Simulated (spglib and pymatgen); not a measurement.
Space group P-1 (No. 2); a = 6.746 Å, b = 9.456 Å, c = 10.163 Å, α = 62.46°, β = 87.89°, γ = 69.77°

```json
[
 {"atom": "Gd", "site": "2i", "symmetry": "1", "x": "0.2620", "y": "0.4403", "z": "0.7752"},
 {"atom": "Gd", "site": "2i", "symmetry": "1", "x": "0.6959", "y": "0.1493", "z": "0.5103"},
 {"atom": "Gd", "site": "2i", "symmetry": "1", "x": "0.2046", "y": "0.1072", "z": "0.7015"},
 {"atom": "Gd", "site": "2i", "symmetry": "1", "x": "0.2172", "y": "0.6562", "z": "0.0057"},
 {"atom": "Ge", "site": "2i", "symmetry": "1", "x": "0.2751", "y": "0.9552", "z": "0.1091"},
 {"atom": "Ge", "site": "2i", "symmetry": "1", "x": "0.2478", "y": "0.5197", "z": "0.3970"},
 {"atom": "Ge", "site": "2i", "symmetry": "1", "x": "0.2833", "y": "0.2579", "z": "0.1595"},
 {"atom": "O", "site": "2i", "symmetry": "1", "x": "0.2802", "y": "0.5906", "z": "0.5266"},
 {"atom": "O", "site": "2i", "symmetry": "1", "x": "0.0746", "y": "0.0905", "z": "0.4990"},
 {"atom": "O", "site": "2i", "symmetry": "1", "x": "0.3838", "y": "0.5720", "z": "0.2363"},
 {"atom": "O", "site": "2i", "symmetry": "1", "x": "0.4140", "y": "0.3815", "z": "0.0216"},
 {"atom": "O", "site": "2i", "symmetry": "1", "x": "0.4483", "y": "0.0744", "z": "0.3179"},
 {"atom": "O", "site": "2i", "symmetry": "1", "x": "0.1730", "y": "0.1927", "z": "0.0420"},
 {"atom": "O", "site": "2i", "symmetry": "1", "x": "0.3336", "y": "0.2927", "z": "0.4951"},
 {"atom": "O", "site": "2i", "symmetry": "1", "x": "0.7920", "y": "0.0787", "z": "0.0368"},
 {"atom": "O", "site": "2i", "symmetry": "1", "x": "0.0666", "y": "0.4274", "z": "0.1604"},
 {"atom": "O", "site": "2i", "symmetry": "1", "x": "0.1400", "y": "0.9067", "z": "0.2668"},
 {"atom": "O", "site": "2i", "symmetry": "1", "x": "0.4472", "y": "0.1495", "z": "0.8295"},
 {"atom": "O", "site": "2i", "symmetry": "1", "x": "0.0246", "y": "0.3673", "z": "0.6883"},
 {"atom": "O", "site": "2i", "symmetry": "1", "x": "0.7514", "y": "0.2654", "z": "0.2524"}
]
```

Q: List all atoms of the conventional cell.

A: 40 atoms, in fractional coordinates:

```json
[
 {"atom": "Gd", "x": "0.2620", "y": "0.4403", "z": "0.7752"},
 {"atom": "Gd", "x": "0.7380", "y": "0.5597", "z": "0.2248"},
 {"atom": "Gd", "x": "0.3041", "y": "0.8507", "z": "0.4897"},
 {"atom": "Gd", "x": "0.6959", "y": "0.1493", "z": "0.5103"},
 {"atom": "Gd", "x": "0.2046", "y": "0.1072", "z": "0.7015"},
 {"atom": "Gd", "x": "0.7954", "y": "0.8928", "z": "0.2985"},
 {"atom": "Gd", "x": "0.2172", "y": "0.6562", "z": "0.0057"},
 {"atom": "Gd", "x": "0.7828", "y": "0.3438", "z": "0.9943"},
 {"atom": "Ge", "x": "0.2751", "y": "0.9552", "z": "0.1091"},
 {"atom": "Ge", "x": "0.7249", "y": "0.0448", "z": "0.8909"},
 {"atom": "Ge", "x": "0.2478", "y": "0.5197", "z": "0.3970"},
 {"atom": "Ge", "x": "0.7522", "y": "0.4803", "z": "0.6030"},
 {"atom": "Ge", "x": "0.2833", "y": "0.2579", "z": "0.1595"},
 {"atom": "Ge", "x": "0.7167", "y": "0.7421", "z": "0.8405"},
 {"atom": "O", "x": "0.2802", "y": "0.5906", "z": "0.5266"},
 {"atom": "O", "x": "0.7198", "y": "0.4094", "z": "0.4734"},
 {"atom": "O", "x": "0.0746", "y": "0.0905", "z": "0.4990"},
 {"atom": "O", "x": "0.9254", "y": "0.9095", "z": "0.5010"},
 {"atom": "O", "x": "0.3838", "y": "0.5720", "z": "0.2363"},
 {"atom": "O", "x": "0.6162", "y": "0.4280", "z": "0.7637"},
 {"atom": "O", "x": "0.4140", "y": "0.3815", "z": "0.0216"},
 {"atom": "O", "x": "0.5860", "y": "0.6185", "z": "0.9784"},
 {"atom": "O", "x": "0.4483", "y": "0.0744", "z": "0.3179"},
 {"atom": "O", "x": "0.5517", "y": "0.9256", "z": "0.6821"},
 {"atom": "O", "x": "0.1730", "y": "0.1927", "z": "0.0420"},
 {"atom": "O", "x": "0.8270", "y": "0.8073", "z": "0.9580"},
 {"atom": "O", "x": "0.3336", "y": "0.2927", "z": "0.4951"},
 {"atom": "O", "x": "0.6664", "y": "0.7073", "z": "0.5049"},
 {"atom": "O", "x": "0.2080", "y": "0.9213", "z": "0.9632"},
 {"atom": "O", "x": "0.7920", "y": "0.0787", "z": "0.0368"},
 {"atom": "O", "x": "0.0666", "y": "0.4274", "z": "0.1604"},
 {"atom": "O", "x": "0.9334", "y": "0.5726", "z": "0.8396"},
 {"atom": "O", "x": "0.1400", "y": "0.9067", "z": "0.2668"},
 {"atom": "O", "x": "0.8600", "y": "0.0933", "z": "0.7332"},
 {"atom": "O", "x": "0.4472", "y": "0.1495", "z": "0.8295"},
 {"atom": "O", "x": "0.5528", "y": "0.8505", "z": "0.1705"},
 {"atom": "O", "x": "0.0246", "y": "0.3673", "z": "0.6883"},
 {"atom": "O", "x": "0.9754", "y": "0.6327", "z": "0.3117"},
 {"atom": "O", "x": "0.2486", "y": "0.7346", "z": "0.7476"},
 {"atom": "O", "x": "0.7514", "y": "0.2654", "z": "0.2524"}
]
```

The structure is the DFT-relaxed one (GGA, GGA+U or r2SCAN) of Materials Project entry mp-1200081. By spglib and pymatgen, symprec 0.01 Å.
